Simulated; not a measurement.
Eight cases of bond dissociation energy of first-row species (electronic energies, kcal/mol), geometries: B3LYP-D3(BJ)/def2-TZVP. Functionals by the program in def2-TZVPD; columns hold the difference against the high level (AFQMC by cisd_afqmc): A = CCSD(T)/CBS(cc-pVQZ,cc-pV5Z) + [CCSDT(Q) - CCSD(T)]/cc-pVDZ + core + X2C; B = CCSD(T)/CBS(cc-pVTZ,cc-pVQZ) + [CCSDT(Q) - CCSD(T)]/cc-pVDZ + core + X2C; C = CCSD(T)/CBS(cc-pVTZ,cc-pVQZ) + [CCSDT(Q) - CCSD(T)]/cc-pVTZ + core + X2C. The cases were drawn at random from those of this class that have a high level and all functionals, leaving out states under which another spin lies or may lie. Left out are anions, K, Ca, elements past Kr, ionisation of Li, Na and Mg, pi-pi* triplets of linear molecules and other triplets made from a closed-shell parent. Runs that doubt their state, and full CI more than 15 mEh from coupled cluster, are set aside; a case stays where another high level and all functionals remain. AFQMC serves as high level only in triple zeta or larger, with a steady walk, a bar under 0.8 kcal/mol and agreement with other high levels or trials where they ran; where none ran, an unstable determinant or (outside 3d species) a high T1 diagnostic also bars it, so strongly correlated cases are thinned. No case was kept or dropped by the size of a functional's miss. Each difference is the functional minus the high level; affinities count positive where energy is released, gaps as the second state minus the first. UHF or UKS for unpaired electrons; spin-orbit terms are left out. CBS(X,Y): correlation extrapolated as X^-3, Hartree-Fock from the larger set (Q,5: extrapolated as (X+1)exp(-9√X)). A bracket is a step between two methods taken in the basis named. Functionals run without relativity, which enters their misses. Double hybrids freeze cores in their MP2 part. 'core' is core correlation in cc-pwCVTZ, 'X2C' scalar relativity in cc-pVTZ-DK, both at CCSD(T). Where a partner has so few electrons that a lower coupled-cluster level is exact, that level stands in. The restricted determinant of C3H3F (C=C=CF, singlet) is unstable towards broken spin symmetry in at least one set run. The UHF reference of C2H3O ([CH2]C=O, doublet) is spin-contaminated (<S^2> up to 0.18 over the pure value in the sets run). The UHF reference of C3H3 ([C]#CC, doublet) is spin-contaminated (<S^2> up to 0.09 over the pure value in the sets run). The UHF reference of C2H3 ([CH]=C, doublet) is spin-contaminated (<S^2> up to 0.19 over the pure value in the sets run). The UHF reference of C2H2N ([CH2]C#N, doublet) is spin-contaminated (<S^2> up to 0.19 over the pure value in the sets run). The UHF reference of C3H3 ([CH]=C=C, doublet) is spin-contaminated (<S^2> up to 0.21 over the pure value in the sets run). The UHF reference of H5BN ([BH3-][NH2+], doublet) is spin-contaminated (<S^2> up to 0.04 over the pure value in the sets run). The determinant of C3H3 ([C]#CC, doublet) is a saddle point of the SCF energy; a lower one exists, which strains HF and MP2.

```json
[
 {"case": "CHF3 (fluoroform, SMILES FC(F)F) → CF3 (SMILES F[C](F)F, doublet) + H (doublet)", "level": "B", "value": "114.1"},
 {"case": "C2H4O (SMILES O=CC) → C2H3O (SMILES C([CH2])=O, doublet) + H (doublet)", "level": "B", "value": "102.5"},
 {"case": "C4H6 (SMILES CC#CC) → CH3 (SMILES [CH3], doublet) + C3H3 (SMILES [C]#CC, doublet)", "level": "B", "value": "131.8"},
 {"case": "C4H5N (SMILES C=CCC#N) → C2H3 (SMILES C=[CH], doublet) + C2H2N (SMILES [CH2]C#N, doublet)", "level": "B", "value": "99.1"},
 {"case": "C3H5N (propanenitrile, SMILES C(C)C#N) → CH3 (SMILES [CH3], doublet) + C2H2N (SMILES [CH2]C#N, doublet)", "level": "B", "value": "90.7"},
 {"case": "C2H4O2 (methyl formate, SMILES COC=O) → C2H3O2 (SMILES CO[C]=O, doublet) + H (doublet)", "level": "B", "value": "106.3"},
 {"case": "C3H3F (SMILES C=C=CF) → C3H3 (SMILES [CH]=C=C, doublet) + F (doublet)", "level": "A", "value": "101.2"},
 {"case": "BNH6 (SMILES [BH3-][NH3+]) → BNH5 (SMILES [BH3-][NH2+], doublet) + H (doublet)", "level": "C", "value": "104.5"}
]
```

Problem. Predict the difference of PBE, B2PLYP, r2SCAN for each case and sum up.

Solution. 
```
case                                                                                                       PBE  B2PLYP  r2SCAN
-------------------------------------------------------------------------------------------------------  -----  ------  ------
CHF3 (fluoroform, SMILES FC(F)F) → CF3 (SMILES F[C](F)F, doublet) + H (doublet)                           -7.4    -4.1    -7.4
C2H4O (SMILES O=CC) → C2H3O (SMILES C([CH2])=O, doublet) + H (doublet)                                    -5.0    -2.5    -6.3
C4H6 (SMILES CC#CC) → CH3 (SMILES [CH3], doublet) + C3H3 (SMILES [C]#CC, doublet)                         -0.8     0.9    -6.7
C4H5N (SMILES C=CCC#N) → C2H3 (SMILES C=[CH], doublet) + C2H2N (SMILES [CH2]C#N, doublet)                 -6.4    -4.1   -11.7
C3H5N (propanenitrile, SMILES C(C)C#N) → CH3 (SMILES [CH3], doublet) + C2H2N (SMILES [CH2]C#N, doublet)   -4.6    -4.1   -11.1
C2H4O2 (methyl formate, SMILES COC=O) → C2H3O2 (SMILES CO[C]=O, doublet) + H (doublet)                    -5.7    -3.3    -5.2
C3H3F (SMILES C=C=CF) → C3H3 (SMILES [CH]=C=C, doublet) + F (doublet)                                      5.8    -2.3    -3.1
BNH6 (SMILES [BH3-][NH3+]) → BNH5 (SMILES [BH3-][NH2+], doublet) + H (doublet)                           -13.6    -5.7   -11.2
```
PBE: mean -4.7, mean absolute 6.2, median absolute 5.8, largest -13.6; B2PLYP: mean -3.2, mean absolute 3.4, median absolute 3.7, largest -5.7; r2SCAN: mean -7.8, mean absolute 7.8, median absolute 7.1, largest -11.7 kcal/mol. PBE lies above in 1 and below in 7 of the eight.
